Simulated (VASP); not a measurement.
# A VASP study of Te3Pb (PW91): structure first, properties next, part 3 of 6

Wanted: the relaxed cell of Te3Pb and its properties. The cell is invented: it takes the structure of a Materials Project entry for SnTe3 (space group 225 there), with some of its atoms replaced by other elements, volume scaled by an estimate. It may not be a known or stable phase. The atoms of the start are displaced at random from the sites of a Fm-3m cell.

VASP 6.6.1, plane waves and PAW; the level of theory is named at each step.

Still holding for the runs below: The k-mesh is coarse for a metal.

So far. Step 4 (Second relaxation): It ends with a largest force of 0.007 eV/Å and a pressure of 0.01 GPa.

**5. Density, ELF and potential (PW91)**

Level of this step: PW91; plane waves and PAW (Pb_d, Te); invented cell (VASP).

A single point on the relaxed cell gives a clean self-consistent state, with density, ELF and potential written out.

File INCAR:

```
SYSTEM = Te3Pb
PREC = Accurate
ENCUT = 400
EDIFF = 1E-06
NELM = 100
ISMEAR = 0
SIGMA = 0.05
LREAL = .FALSE.
ALGO = Normal
GGA = 91
NBANDS = 22
LORBIT = 11
LWAVE = .FALSE.
LCHARG = .TRUE.
ISIF = 2
LELF = .TRUE.
LVHAR = .TRUE.
```

File POSCAR:

```
Te3Pb
1.0
    4.2698396200      0.0000000000      0.0000000000
    1.9354507900      4.4254604600      0.0000000000
    1.8699574000      1.7655367900      7.8884200900
Pb Te
1 3
Direct
    0.5000000000      0.0000000000      0.0000000000
    0.8875141390      0.4754265120      0.7706869780
    0.1124858610      0.5245734880      0.2293130220
    0.5000000000      0.5000000000      0.5000000000
```

File KPOINTS:

```
Automatic mesh
0
Gamma
5 5 3
0 0 0
```

Potentials, in the order of the species: Pb_d and Te (PBE family, release 64).

The cell reached was symmetrised within 0.01 Å before this step, which raises the operations from 1 to 2, which the run then keeps.

Launch:

```sh
$ mpirun -np 2 vasp_std
```

What it wrote:

```text
[banner, memory and clock lines left out]
running    2 mpi-ranks, on    1 nodes
 distrk:  each k-point on    2 cores,    1 groups
 distr:  one band on    1 cores,    2 groups

 POSCAR found type information on POSCAR PbTe
 POSCAR found :  2 types and       4 ions
 [... a notice as in an earlier step ...]

 LDA part: xc-table for (Slater(with rela. corr.)+CA(PZ))
 , standard interpolation
 POSCAR, INCAR and KPOINTS ok, starting setup
 FFT: planning ... GRIDC
 FFT: planning ... GRID_SOFT
 FFT: planning ... GRID
 WAVECAR not read
 entering main loop
       N       E                     dE             d eps       ncg     rms          rms(c)
DAV:   1     0.221747203689E+03    0.22175E+03   -0.11167E+04  1672   0.104E+03
DAV:   2     0.683575934620E+01   -0.21491E+03   -0.20516E+03  1868   0.276E+02
DAV:   3    -0.129238996912E+02   -0.19760E+02   -0.19025E+02  2164   0.899E+01
DAV:   4    -0.136413099537E+02   -0.71741E+00   -0.71473E+00  2162   0.211E+01
DAV:   5    -0.136623038863E+02   -0.20994E-01   -0.20990E-01  2342   0.307E+00    0.895E+00
DAV:   6    -0.135265821455E+02    0.13572E+00   -0.17482E-01  2186   0.423E+00    0.576E+00
DAV:   7    -0.135193002291E+02    0.72819E-02   -0.13573E-01  2068   0.271E+00    0.728E-01
DAV:   8    -0.135156457467E+02    0.36545E-02   -0.18316E-02  1906   0.130E+00    0.356E-01
DAV:   9    -0.135157201507E+02   -0.74404E-04   -0.24683E-03  2024   0.335E-01    0.112E-01
DAV:  10    -0.135157730091E+02   -0.52858E-04   -0.13116E-04  2072   0.662E-02    0.547E-02
DAV:  11    -0.135157894619E+02   -0.16453E-04   -0.30198E-05  1914   0.466E-02    0.204E-02
DAV:  12    -0.135157882015E+02    0.12605E-05   -0.45882E-06  2026   0.203E-02    0.921E-03
DAV:  13    -0.135157881258E+02    0.75660E-07   -0.63419E-07  1184   0.523E-03
   1 F= -.13515788E+02 E0= -.13515396E+02  d E =-.783885E-03
```

Wall time 28 s (2 MPI ranks of AMD EPYC 9R14 (Zen 4), shared host); peak memory 0.33 GiB.

Parts of OUTCAR (step 5):

```text
   ENCUT  =  400.0 eV  29.40 Ry    5.42 a.u.   6.96  7.88 13.53*2*pi/ulx,y,z

   NELECT =      32.0000    total number of electrons

 E-fermi :   4.8126

 k-point     1 :       0.0000    0.0000    0.0000
  band No.  band energies     occupation
    ...
     12       2.2921      2.00000
     13       3.4077      2.00000
     14       3.5846      2.00000
     15       4.0626      2.00000
     16       4.1010      2.00000
     17       5.3025      0.00000
     18       5.7035      0.00000
     19       6.9032      0.00000
     20       7.6370      0.00000
     21       7.8824      0.00000
    ...

  Total        0.0262047     -0.0143836      0.0287420      0.0218376      0.0121058      0.0631710
  in kB        0.2816626     -0.1546031      0.3089350      0.2347226      0.1301198      0.6789975
  external PRESSURE =       0.1453315 kB  Pullay stress =       0.0000000 kB

 POSITION                                       TOTAL-FORCE (eV/Angst)
 -----------------------------------------------------------------------------------
      2.13492      0.00000      0.00000         0.000000      0.000000      0.000000
      6.15086      3.46466      6.07950         0.017508      0.005459      0.007448
      1.92439      2.72634      1.80892        -0.017508     -0.005459     -0.007448
      4.03762      3.09550      3.94421         0.000000      0.000000      0.000000
 -----------------------------------------------------------------------------------
    total drift:                               -0.000000     -0.000000     -0.000000

  FREE ENERGIE OF THE ION-ELECTRON SYSTEM (eV)
  ---------------------------------------------------
  free  energy   TOTEN  =       -13.5157881258 eV

  energy  without entropy=      -13.5150042408  energy(sigma->0) =      -13.51539618

[... 2 parts as in an earlier step ...]

[... 14 further parts left out ...]
```

Numbers from this step:

* SCF cycles: 13
* symmetry operations: 2
* Fermi energy: 4.813 eV
* pressure: 0.01453 GPa

Valence electrons inside each PAW sphere by angular momentum. Sphere charges, by row:

```
atom  s (e)  p (e)  d (e)  tot (e)
 Pb1   1.45  0.587   9.83    11.87
 Te2    1.4  1.913  0.025    3.338
 Te3    1.4  1.913  0.025    3.338
 Te4  1.455  1.758  0.045    3.257
```

Valence density in the bc plane at fractional x = 0.500, with atoms of Pb and Te within 0.2 Å of it. It is the smooth field of the valence electrons, not physical close to the nuclei.

Ten steps, logarithmic in the rise over the least value, from '0' (-0.3 e/Å³) to '9' (7.6 e/Å³), each cell a mean:
```
99754333334579
88654333333457
66544333333345
44443333333334
33333333333333
33333333333333
33333333333333
33333444433333
33344444443333
33345555544333
33345544454333
33345420454433
33344542455433
33334554454433
33334444544433
33333444444333
33333333333333
33333333333333
33333333333333
33333333333344
44333333334455
76443333334567
97643333334689
99753333334689
```
Columns run along b (4.8 Å), rows up along c (8.3 Å). Atoms in or near the plane, at fractional coordinates: Pb at (0.00, 0.00), Te at (0.50, 0.50).

Electrostatic potential energy in the bc plane at fractional x = 0.500, with atoms of Pb and Te within 0.2 Å of it. With pseudopotentials it is smooth inside the atoms' cores, unlike the true potential.

Ten even steps from '0' (-88 eV) to '9' (5 eV), each cell a mean:
```
00479999999740
22589999999974
66799999999997
99999999999999
99999999999999
99999999999999
99999999999999
99999999999999
99999878999999
99998434689999
99996200279999
99996100048999
99998300038999
99999731258999
99999976679999
99999999999999
99999999999999
99999999999999
99999999999999
99999999999999
89999999999987
46899999999754
03699999999620
00489999999620
```
Columns run along b (4.8 Å; values clipped at the 3rd and 97th percentile), rows up along c (8.3 Å). Atoms in or near the plane, at fractional coordinates: Pb at (0.00, 0.00), Te at (0.50, 0.50).

ELF in the bc plane at fractional x = 0.500, with atoms of Pb and Te within 0.2 Å of it. It is the smooth field of the valence electrons, not physical close to the nuclei.

Ten even steps from '_' (0.02) to '@' (0.94), each cell a mean:
```
....====::..______..::====..
::--====::....::::..::--====
======--::..::--==--::::--==
----::::....--==++++==::::::
......____..--==****++--....
__________..::--++++++==..__
________....::::--====--..__
____::--====------::::..____
__::++##%%##****++==::..____
__--##@@@@%%%%##%%##++::____
__--%%@@@@@@####%%@@%%**::__
__::##@@@@@@##**%%@@@@%%==__
__..++%%@@@@%%##%%@@@@@@**..
____::++%%%%%%##%%@@@@@@**..
______::==**######%%%%##++..
______..::--==++++****==::__
____..------::::::::....____
____::==++==--::..__________
__..::==****++--::__________
::..::--++**++==::......::::
==--::::--====--::..::--====
====--::::::::::....--======
..--==--............--==--..
==..====::________..--==::..
```
Columns run along b (4.8 Å), rows up along c (8.3 Å). Atoms in or near the plane, at fractional coordinates: Pb at (0.00, 0.00), Te at (0.50, 0.50).

The pressure is 0.01 GPa and the largest force 0.020 eV/Å.

**6. Bands along the symmetry lines (PW91)**

The mesh alone shows little of the dispersion and can miss band extrema, so KPOINTS_OPT adds a path through the symmetry points after the self-consistent cycle.

File INCAR:

```
SYSTEM = Te3Pb
PREC = Accurate
ENCUT = 400
EDIFF = 1E-06
NELM = 100
ISMEAR = 0
SIGMA = 0.05
LREAL = .FALSE.
ALGO = Normal
GGA = 91
NBANDS = 30
LORBIT = 11
LWAVE = .FALSE.
LCHARG = .FALSE.
KPAR = 2
```

POSCAR is that of step 5.

KPOINTS is that of step 5.

File KPOINTS_OPT:

```
Line mode
16
Line-mode
Reciprocal
  0.00000000   0.00000000   0.50000000 X
  0.00000000   0.00000000   0.00000000 GAMMA

  0.00000000   0.00000000   0.00000000 GAMMA
  0.50000000   0.00000000   0.00000000 Y

  0.50000000   0.00000000   0.50000000 L
  0.00000000   0.00000000   0.00000000 GAMMA

  0.00000000   0.00000000   0.00000000 GAMMA
  0.00000000   0.50000000   0.00000000 Z

  0.00000000   0.50000000   0.50000000 N
  0.00000000   0.00000000   0.00000000 GAMMA

  0.00000000   0.00000000   0.00000000 GAMMA
  0.50000000   0.50000000   0.00000000 M

  0.50000000   0.50000000   0.50000000 R
  0.00000000   0.00000000   0.00000000 GAMMA
```

Launch:

```sh
$ mpirun -np 2 vasp_std
```

What it wrote:

```text
[... set-up lines as in an earlier step ...]
 entering main loop
       N       E                     dE             d eps       ncg     rms          rms(c)
DAV:   1     0.221656611571E+03    0.22166E+03   -0.10855E+04  2288   0.771E+02
DAV:   2     0.596681527568E+01   -0.21569E+03   -0.20108E+03  2504   0.216E+02
DAV:   3    -0.129884895995E+02   -0.18955E+02   -0.18512E+02  2924   0.719E+01
DAV:   4    -0.136423045588E+02   -0.65381E+00   -0.65290E+00  2976   0.157E+01
DAV:   5    -0.136624291350E+02   -0.20125E-01   -0.20124E-01  3148   0.238E+00    0.894E+00
DAV:   6    -0.135266203031E+02    0.13581E+00   -0.12604E-01  3208   0.312E+00    0.573E+00
DAV:   7    -0.135192151524E+02    0.74052E-02   -0.11539E-01  2974   0.198E+00    0.734E-01
DAV:   8    -0.135156325267E+02    0.35826E-02   -0.15433E-02  2918   0.975E-01    0.320E-01
DAV:   9    -0.135157241119E+02   -0.91585E-04   -0.20639E-03  2724   0.218E-01    0.113E-01
DAV:  10    -0.135157735784E+02   -0.49467E-04   -0.11529E-04  2966   0.489E-02    0.521E-02
DAV:  11    -0.135157891594E+02   -0.15581E-04   -0.21266E-05  2688   0.325E-02    0.177E-02
DAV:  12    -0.135157881063E+02    0.10530E-05   -0.31447E-06  2768   0.138E-02    0.722E-03
DAV:  13    -0.135157881142E+02   -0.79026E-08   -0.69277E-07  2044   0.370E-03
   1 F= -.13515788E+02 E0= -.13515396E+02  d E =-.783580E-03
 Start KPOINTS_OPT (optional k-point list driver)
k-point batch [1-38\112]
       N       E                     dE             ncg
DAV:   1     0.433389565405E+04   -0.79429E+04     2280
DAV:   2    -0.406223276769E+04   -0.83961E+04     2492
DAV:   3    -0.483010258452E+04   -0.76787E+03     2962
DAV:   4    -0.485691755138E+04   -0.26815E+02     2814
DAV:   5    -0.485797801699E+04   -0.10605E+01     3142
DAV:   6    -0.485800540312E+04   -0.27386E-01     2948
DAV:   7    -0.485800580073E+04   -0.39761E-03     3232
DAV:   8    -0.485800580536E+04   -0.46275E-05     2130
DAV:   9    -0.485800580572E+04   -0.36554E-06     1674
[...]
k-point batch [77-112\112]
       N       E                     dE             ncg
DAV:   1     0.414092274507E+04   -0.90526E+04     2168
DAV:   2    -0.365556364334E+04   -0.77965E+04     2368
DAV:   3    -0.436156260266E+04   -0.70600E+03     2786
DAV:   4    -0.438572431144E+04   -0.24162E+02     2630
DAV:   5    -0.438676681388E+04   -0.10425E+01     3066
DAV:   6    -0.438678229299E+04   -0.15479E-01     2732
DAV:   7    -0.438678259978E+04   -0.30680E-03     3144
DAV:   8    -0.438678260277E+04   -0.29855E-05     1836
DAV:   9    -0.438678260312E+04   -0.34985E-06     1620
```

Wall time 88 s (2 MPI ranks); peak memory 0.56 GiB.

From OUTCAR (step 6):

```text
   k-points           NKPTS =     38   k-points in BZ     NKDIM =     38   number of bands    NBANDS=     30

   NELECT =      32.0000    total number of electrons

 E-fermi :   4.8127

 k-point     1 :       0.0000    0.0000    0.0000
  band No.  band energies     occupation
    ...
     12       2.2922      2.00000
     13       3.4077      2.00000
     14       3.5846      2.00000
     15       4.0626      2.00000
     16       4.1010      2.00000
     17       5.3025      0.00000
     18       5.7034      0.00000
     19       6.9033      0.00000
     20       7.6370      0.00000
     21       7.8824      0.00000
    ...

  Total        0.0272595     -0.0121823      0.0299628      0.0217827      0.0120109      0.0631801
  in kB        0.2930010     -0.1309418      0.3220569      0.2341326      0.1291002      0.6790952
  external PRESSURE =       0.1613720 kB  Pullay stress =       0.0000000 kB

 POSITION                                       TOTAL-FORCE (eV/Angst)
 -----------------------------------------------------------------------------------
      2.13492      0.00000      0.00000        -0.000000     -0.000000      0.000000
      6.15086      3.46466      6.07950         0.017506      0.005473      0.007476
      1.92439      2.72634      1.80892        -0.017506     -0.005473     -0.007476
      4.03762      3.09550      3.94421        -0.000000     -0.000000      0.000000
 -----------------------------------------------------------------------------------
    total drift:                               -0.000000     -0.000000     -0.000000

  FREE ENERGIE OF THE ION-ELECTRON SYSTEM (eV)
  ---------------------------------------------------
  free  energy   TOTEN  =       -13.5157881142 eV

  energy  without entropy=      -13.5150045344  energy(sigma->0) =      -13.51539632

[... 8 parts as in an earlier step ...]

[... 8 further parts left out ...]
```

Spin-orbit coupling is off here; with elements this heavy it splits and shifts levels by tenths of an eV or more.

This step gave:

| Property | Result |
| --- | --- |
| bands | 30 |
| pressure | 0.01614 GPa |

Electronic bands along the path, in eV, zero at the Fermi level; # counts the bands kept:

```
          point     #5     #6     #7     #8     #9   #10   #11   #12
              X  -1.90  -1.31  -1.07  -0.03   1.13  1.13  1.21  2.31
0.47 of the way  -1.64  -1.22  -1.00  -0.31   0.70  1.01  1.75  2.57
              Γ  -1.40  -1.23  -0.75  -0.71   0.49  0.89  2.09  2.82
0.53 of the way  -2.18  -1.57  -1.34  -0.56   1.04  1.26  2.27  2.54
              Y  -1.62  -1.37  -1.15  -1.08  -0.13  0.89  2.80  3.37
      jump to L  -2.60  -2.28  -1.30  -1.02   1.42  1.63  2.53  2.73
0.53 of the way  -1.86  -1.64  -0.84  -0.73   0.55  1.38  2.04  2.40
              Γ  -1.40  -1.23  -0.75  -0.71   0.49  0.89  2.09  2.82
0.53 of the way  -2.77  -1.71  -1.66   0.26   1.12  1.35  2.73  2.99
              Z  -2.83  -2.71  -2.00   0.50   1.33  1.61  2.83  3.03
      jump to N  -1.15  -1.10  -0.89  -0.72  -0.26  0.05  3.64  3.81
0.47 of the way  -1.90  -1.21  -0.74  -0.32   0.39  0.60  2.71  3.55
              Γ  -1.40  -1.23  -0.75  -0.71   0.49  0.89  2.09  2.82
0.47 of the way  -1.90  -1.64  -1.06  -0.75   0.39  1.43  2.00  2.56
              M  -2.92  -2.00  -1.53  -1.15   1.35  1.45  2.23  2.44
      jump to R  -1.74  -1.56  -1.47  -1.24  -0.37  1.03  2.93  3.17
0.47 of the way  -2.29  -1.69  -1.14  -0.67   0.72  1.15  2.28  2.66
              Γ  -1.40  -1.23  -0.75  -0.71   0.49  0.89  2.09  2.82
```

Of the projections kept (Pb, Te), the largest for each band there; the rest of the weight can lie on other orbitals:

```
point       #5       #6       #7       #8       #9      #10      #11      #12
    X  Te 0.93  Te 0.90  Te 0.89  Te 0.98  Pb 0.58  Te 0.95  Te 0.94  Pb 0.69
    Γ  Te 0.95  Te 0.98  Te 0.83  Te 0.79  Te 0.67  Te 0.69  Te 0.67  Pb 0.56
    Y  Te 0.94  Te 0.95  Te 0.90  Te 0.90  Te 0.70  Te 0.60  Te 0.67  Te 0.60
    L  Te 0.74  Te 0.80  Te 0.96  Te 0.97  Te 0.90  Pb 0.51  Pb 0.62  Te 0.99
    Γ  Te 0.95  Te 0.98  Te 0.83  Te 0.79  Te 0.67  Te 0.69  Te 0.67  Pb 0.56
    Z  Te 0.98  Te 0.81  Te 0.84  Te 0.87  Te 0.98  Te 0.96  Pb 0.54  Pb 0.65
```

There is no gap at this level.

[end of part 3 of 6]

[Lines on the potential files, build, host, timing and source positions are cut from VASP's logs without a mark.]

[Logs are printed without paths, hosts, clocks, repeated set-up lines and the standing remarks that a program may print on its own settings, such as how far it seeks lower states.]

[Hosts, paths, dates, database ids (printed as entryN), source tags and the programs' standing remarks are cut or masked in the printed files.]

[A measured line is paired with the nearest computed mode of its activity, which favours agreement.]

[In band tables of VASP the shares of atoms and orbitals are scaled to a sum of 1 inside the atoms' spheres.]
